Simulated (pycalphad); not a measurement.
Computed with pycalphad from the COST 507 light-alloy database (1999), at 1 atm. The data set is of 1999 and partly superseded. Amounts are mole fractions of atoms. Kinetics are ignored, which matters at the lower temperatures.

**Question.** Give the equilibrium state of Ti-1.718Mn (wt.%) at 1025 K.

**Answer.** HCP_A3, fraction 0.807, with 0.45 Mn wt.%; BCC_A2, fraction 0.193, with 7.0 Mn wt.%.

**Question.** Give the equilibrium state of Ti-1.718Mn (wt.%) at 800 K.

**Answer.** 
```
T = 800.00 K, P = 101325 Pa, N = 1 mol of atoms
G = -32657 J/mol, H = 14235 J/mol, S = 58.61 J/(mol K)  (SER reference)
chemical potentials (J/mol): Ti -32411, Mn -48786
phase             fraction      x(Ti)      x(Mn)
HCP_A3              0.9766     0.9966     0.0034
ALPHA_TIMN          0.0234     0.5000     0.5000
```

Database names, with the compositions (at.%) that they take in these runs: ALPHA_TIMN: Ti 50 Mn 50. BCC_A2 is bcc; HCP_A3 is hcp.
